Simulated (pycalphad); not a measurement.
All values are pycalphad results on the COST 507 light-alloy database (1999) (1 atm), not direct measurements. These are 1990s assessments: newer ones move some temperatures and phases. Amounts are mole fractions of atoms. Diffusion is slow at the low end, where real alloys seldom reach equilibrium.

Q: Give the equilibrium state of Al-0.3951Mg-0.6105Cu (wt.%) at 147 °C.

A: FCC_A1, fraction 0.990, with 0.17 Mg, 0.02 Cu wt.%; SPHASE, fraction 0.010, with 17.1 Mg, 44.8 Cu wt.%.

Q: Give the equilibrium state of Al-0.3951Mg-0.6105Cu (wt.%) at 227 °C.

A: FCC_A1, fraction 0.993, with 0.25 Mg, 0.17 Cu wt.%; SPHASE, fraction 0.006, with 17.1 Mg, 44.8 Cu wt.%; ALCU_THETA, fraction 0.001, with no Mg, 54.0 Cu wt.%.

Database names, with the compositions (at.%) that they take in these runs: ALCU_THETA: Al 67 Cu 33; SPHASE: Al 50 Mg 25 Cu 25. FCC_A1 is fcc. An entry "none" or "no" means that the model of the phase leaves that element out.
